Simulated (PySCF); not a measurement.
Gas-phase reaction: 3 SiH3I = SiHI3 + 4 H + 2 SiH2

Energies from PySCF (xtb for GFN2), thermal terms from the rigid-rotor harmonic-oscillator model, ideal gas at 1 bar. Table values come from the NASA 1993 polynomials. † marks an energy on the PBE0/def2-TZVP geometry and frequencies; other levels use their own. MP2 freezes the core. Open shells (unrestricted): H (multiplicity 2); the rest are closed-shell singlets. GFN2 has no spin-polarisation term. B3LYP is the form with VWN-RPA correlation. I: scalar-relativistic def2 core potential, no spin-orbit coupling. For this reaction the table lies outside the span of B3LYP, CCSD(T), M06-2X, MP2, PBE0, r2SCAN, ωB97M-V, ωB97X-V in their largest bases here; which side is off was not settled. MP2 isn't extrapolated to the basis-set limit; its ΔH°(298 K) is 1276.7 kJ in def2-SVP and 1310.8 kJ in def2-TZVPP. The harmonic model lacks anharmonicity and excited electronic states, which grow with temperature; levels with a mode under 35 cm⁻¹ are left out. Soft modes under 120 cm⁻¹ make the harmonic entropy rough for SiHI3. The table's entry may be an old estimate for SiH3I, SiHI3, SiH2 (not checked at source).

log10 K (1 bar standard state):

```csv
T (K),table,B3LYP/def2-TZVP†,GFN2-xTB,MP2/def2-SVP†,PBE/def2-TZVP†
600,-89.3,-94.1,-117.3,-87.7,-90.2
800,-60.6,-64.3,-81.8,-59.5,-61.4
1000,-43.3,-46.4,-60.5,-42.5,-44.0
1600,-17.2,-19.4,-28.4,-17.0,-18.0
2500,-1.5,-3.3,-9.2,-1.7,-2.3
```
Ten kJ in ΔG° is worth 0.87 decades in K at 600 K and 0.21 at 2500 K.
